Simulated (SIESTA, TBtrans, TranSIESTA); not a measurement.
# SZP against a PBE, DZP reference: atomic chains with a guest or a stretched bond

How far does the conductance move between the reference level (PBE, DZP, open boundaries) and SZP, and what does the change save or cost?

How it was computed: SIESTA 5.4.2 with TranSIESTA and TBtrans: numerical atomic orbitals, PseudoDojo norm-conserving files converted to PSML, energy shift 0.01 Ry unless named, half-infinite leads by self-energies, 300 K. The conductance is the thermal mean of T(E) in units of G0 = 2e²/h for one cell. Reference: PBE, DZP, open boundaries. Compared level: one orbital a valence shell with polarisation. Both levels of a row ran on one geometry, relaxed or as built as listed.

Results:

| row | junction | relaxed | channels of the lead, reference | G (G0), reference | G (G0), SZP | ratio | r.m.s. difference of T(E), ±0.6 eV | core-min, reference | core-min, SZP |
| --- | --- | --- | --- | --- | --- | --- | --- | --- | --- |
| 1 | Pt chain with one S atom in line | no | 4.00 | 2.64 | 2.69 | 1.02 | 0.11 | 1.7 | 1.4 |
| 2 | In chain with one bond drawn out by 0.5 Å | no | 3.00 | 2.63 | 2.63 | 1.00 | 0.026 | 1.6 | 1.5 |
| 3 | BN in line between two Pt chains | no | 4.00 | 1.92 | 1.86 | 0.969 | 0.098 | 1.8 | 1.4 |
| 4 | C chain with one S atom in line | no | 2.00 | 1.79 | 1.81 | 1.01 | 0.020 | 2.1 | 1.4 |
| 5 | N2 in line between two Al chains | yes | 2.00 | 1.62 | 1.61 | 0.998 | 0.046 | 2.4 | 2.6 |
| 6 | CO in line between two Pd chains | no | 4.00 | 1.07 | 0.943 | 0.883 | 0.11 | 2.1 | 1.8 |
| 7 | C3 chain between two Ga chains | yes | 3.00 | 1.04 | 0.993 | 0.955 | 0.055 | 2.1 | 1.9 |
| 8 | Ag chain with a C atom bridging one bond | yes | 1.00 | 0.732 | 0.690 | 0.943 | 0.046 | 1.6 | 1.7 |
| 9 | H2 in line between two Al chains | yes | 2.00 | 0.229 | 0.258 | 1.13 | 0.021 | 2.3 | 2.3 |
| 10 | Al chain with an O atom bridging one bond | yes | 2.00 | 0.00953 | 0.0189 | 1.98 | 0.067 | 2.3 | 2.0 |
| 11 | C5 chain between two Ag chains | yes | 1.00 | 1.32e−4 | 1.30e−4 | 0.983 | 6.6e−5 | 3.1 | 2.5 |

**Reading.** 8 of the 11 junctions come within 10 % of PBE with DZP, and 11 within a factor of 2. The geometric mean of the ratios, exp of the mean of their logarithms, is exp(0.051) = 1.05; ratios over 1.02: 3, under 0.98: 4; without the row that departs most the mean is 0.988. The largest departure in the logarithm is row 10 (Al chain with an O atom bridging one bond), a ratio of 1.98. The cost is 0.66 to 1.1 times that of the reference, 0.87 at the median.

**Limits.** DZP is a reference here, not the truth: the basis is incomplete, most of all across vacuum, semilocal functionals misplace levels, and spin-orbit coupling is left out. No row is spin-polarised, though low-coordinated Pd and Pt can carry moments. Lone O2, N, B, C or O guests can be open-shell. Times come from shared hosts. Of the 420 sessions of this class, the number left out whole is 136, for an early edition of the runs, faulty files, no convergence, a gapped lead or one at a band edge, G over 15 % from T(E_F), a Fermi level near vacuum, forces over 9 eV/Å or a relaxation far from its end, over 0.1 electron out of balance, couplings past the next layer or a poor join to the electrodes, a rerun that disagreed, or no guest. 63 sessions, partly the same, have records that are kept apart from joined tables.

Measured cost of this study's runs, whether or not they are used above (PBE), on shared hosts:

| program | run | formula | atoms | k-mesh | basis | transverse mesh | hardware | runs | wall time |
| --- | --- | --- | --- | --- | --- | --- | --- | --- | --- |
| SIESTA | SCF | Pt | 4 | 1×1×2 | DZP; SZP | 1×1 | 1 thread of Intel Xeon Platinum 8375C at 2.90GHz (Ice Lake) | 2 | 12 to 14 s each |
| TranSIESTA | SCF | Pt12S | 13 | 1×1×2 | DZP; SZP | 1×1 | 1 thread of Intel Xeon Platinum 8375C at 2.90GHz (Ice Lake) | 2 | 68 to 82 s each |
| TBtrans | transmission | Pt12S | 13 | 1×1×2 | DZP; SZP | 1×1 | 1 thread of Intel Xeon Platinum 8375C at 2.90GHz (Ice Lake) | 2 | 2.7 to 6.1 s each |
| SIESTA | SCF | In; Pt; Ag | 3 to 4 | 1×1×2 | DZP; SZP | 1×1 | 2 MPI ranks of Arm Neoverse V2 | 6 | 4.5 to 6.5 s each |
| TranSIESTA | SCF | In; BPt12N; Ag10C | 10 to 14 | 1×1×2 | DZP; SZP | 1×1 | 2 MPI ranks of Arm Neoverse V2 | 6 | 34 to 45 s each |
| TBtrans | transmission | In; BPt12N; Ag10C | 10 to 14 | 1×1×2 | DZP; SZP | 1×1 | 2 MPI ranks of Arm Neoverse V2 | 6 | 1.2 to 4.2 s each |
| SIESTA | SCF | C | 6 | 1×1×2 | DZP; SZP | 1×1 | 1 thread of Intel Xeon Platinum 8259CL at 2.50GHz (Skylake/Cascade Lake) | 2 | 7.6 to 13 s each |
| TranSIESTA | SCF | C16S | 17 | 1×1×2 | DZP; SZP | 1×1 | 1 thread of Intel Xeon Platinum 8259CL at 2.50GHz (Skylake/Cascade Lake) | 2 | 71 s to 1.7 min each |
| TBtrans | transmission | C16S | 17 | 1×1×2 | DZP; SZP | 1×1 | 1 thread of Intel Xeon Platinum 8259CL at 2.50GHz (Skylake/Cascade Lake) | 2 | 3.9 to 9.6 s each |
| SIESTA | relaxation | Al6N | 14 | 1×1×3 | DZP | – | 1 thread of Intel Xeon Platinum 8488C (Sapphire Rapids) | 1 | 20 min |
| SIESTA | SCF | Al | 4 | 1×1×2 | DZP; SZP | 1×1 | 1 thread of Intel Xeon Platinum 8488C (Sapphire Rapids) | 2 | 17 to 20 s each |
| TranSIESTA | SCF | Al6N | 14 | 1×1×2 | DZP; SZP | 1×1 | 1 thread of Intel Xeon Platinum 8488C (Sapphire Rapids) | 2 | 2 to 2.2 min each |
| TBtrans | transmission | Al6N | 14 | 1×1×2 | DZP; SZP | 1×1 | 1 thread of Intel Xeon Platinum 8488C (Sapphire Rapids) | 2 | 2.4 to 4.6 s each |
| SIESTA | SCF | Pd; Ga; Al | 3 to 4 | 1×1×2 | DZP; SZP | 1×1 | 2 MPI ranks of Arm Neoverse V1 | 6 | 5.7 to 8.3 s each |
| TranSIESTA | SCF | Pd10CO; Ga10C3; Al12O | 12 to 13 | 1×1×2 | DZP; SZP | 1×1 | 2 MPI ranks of Arm Neoverse V1 | 6 | 45 to 61 s each |
| TBtrans | transmission | Pd10CO; Ga10C3; Al12O | 12 to 13 | 1×1×2 | DZP; SZP | 1×1 | 2 MPI ranks of Arm Neoverse V1 | 6 | 1.1 to 2.7 s each |
| SIESTA | relaxation | Ga10C3; Al12O | 13 | 1×1×4 | DZP | – | 2 MPI ranks of Arm Neoverse V1 | 2 | 6 to 17 min each |
| SIESTA | relaxation | Ag10C | 11 | 1×1×4 | DZP | – | 2 MPI ranks of Arm Neoverse V2 | 1 | 6.8 min |
| SIESTA | relaxation | Al6H | 14 | 1×1×3 | DZP | – | 2 MPI ranks of Intel Xeon Platinum 8375C at 2.90GHz (Ice Lake) | 1 | 3.8 min |
| SIESTA | SCF | Al | 4 | 1×1×2 | DZP; SZP | 1×1 | 2 MPI ranks of Intel Xeon Platinum 8375C at 2.90GHz (Ice Lake) | 2 | 6.8 to 8 s each |
| TranSIESTA | SCF | Al6H | 14 | 1×1×2 | DZP; SZP | 1×1 | 2 MPI ranks of Intel Xeon Platinum 8375C at 2.90GHz (Ice Lake) | 2 | 58 to 60 s each |
| TBtrans | transmission | Al6H | 14 | 1×1×2 | DZP; SZP | 1×1 | 2 MPI ranks of Intel Xeon Platinum 8375C at 2.90GHz (Ice Lake) | 2 | 1.4 to 2.7 s each |
| SIESTA | relaxation | Ag2C | 15 | 1×1×3 | DZP | – | 2 MPI ranks of Intel Xeon Platinum 8559C (Emerald Rapids) | 1 | 6.4 min |
| SIESTA | SCF | Ag | 3 | 1×1×2 | DZP; SZP | 1×1 | 2 MPI ranks of Intel Xeon Platinum 8559C (Emerald Rapids) | 2 | 7.5 to 8.2 s each |
| TranSIESTA | SCF | Ag2C | 15 | 1×1×2 | DZP; SZP | 1×1 | 2 MPI ranks of Intel Xeon Platinum 8559C (Emerald Rapids) | 2 | 67 to 83 s each |
| TBtrans | transmission | Ag2C | 15 | 1×1×2 | DZP; SZP | 1×1 | 2 MPI ranks of Intel Xeon Platinum 8559C (Emerald Rapids) | 2 | 1.2 to 2.4 s each |

Each time is that of one step. Some steps read the files of earlier runs, which need not all be listed here.
